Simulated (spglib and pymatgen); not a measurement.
Space group Fm-3c (No. 226); a = 13.960 Å, b = 13.960 Å, c = 13.960 Å, α = 90.00°, β = 90.00°, γ = 90.00°

| atom | site | symmetry | x | y | z |
|---|---|---|---|---|---|
| Cs | 8a | 432 | 0.2500 | 0.2500 | 0.2500 |
| Cd | 8b | m-3. | 0.0000 | 0.0000 | 0.0000 |
| Cd | 96i | m.. | 0.0000 | 0.1797 | 0.1209 |

Primitive lattice vectors (Å):
```
0.0000  6.9802  6.9802
6.9802  0.0000  6.9802
6.9802  6.9802  0.0000
```

Question: Compute the reciprocal basis b1, b2, b3 (a_i·b_j = 2π δ_ij).

Answer: rows in 1/Å:
```
-0.4501   0.4501   0.4501
 0.4501  -0.4501   0.4501
 0.4501   0.4501  -0.4501
```

Zone volume 0.3647 Å⁻³.

Question: How many irreducible k-points remain of a Γ-centred 4×4×4 mesh, with time reversal?

Answer: 8 of 64.

The structure is the DFT-relaxed one (GGA, GGA+U or r2SCAN) of Materials Project entry mp-1713. Worked out with spglib and pymatgen to 0.01 Å.
